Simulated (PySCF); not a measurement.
Parents of the type formyl-X, proton added and the species left after one step. All species are isolated molecules in the gas phase. One relaxed conformer stands for each flexible species; it need not be the lowest. The site is fixed along the series; a substituent can offer a better one. Strings in code marks are SMILES.

Computed with PySCF 2.14.0 with TPSSh-D3(BJ)/def2-TZVP. All candidates: charge +1, multiplicity 1. 

```json
{
 "HOMO": "-13.77 eV",
 "LUMO": "-11.12 eV",
 "HOMO–LUMO gap": "2.65 eV"
}
```

Problem. Name which member has these values.
(A) `[H]/[O+]=C\S` (O–C–S–H torsion 0°)
(B) `[H]/[O+]=C\C=O` (O–C–C–O torsion 180°)
(C) `[H]/[O+]=C\C(C)=O` (O–C–C–O torsion 0°)
(D) `[H]/[O+]=C\[SeH]` (O–C–Se–H torsion 0°)

Solution. B, `[H]/[O+]=C\C=O` (O–C–C–O torsion 180°). The others give `[H]/[O+]=C\S` (O–C–S–H torsion 0°): -14.59 eV, -9.03 eV, 5.56 eV; `[H]/[O+]=C\C(C)=O` (O–C–C–O torsion 0°): -13.93 eV, -10.43 eV, 3.50 eV; `[H]/[O+]=C\[SeH]` (O–C–Se–H torsion 0°): -13.76 eV, -8.89 eV, 4.86 eV
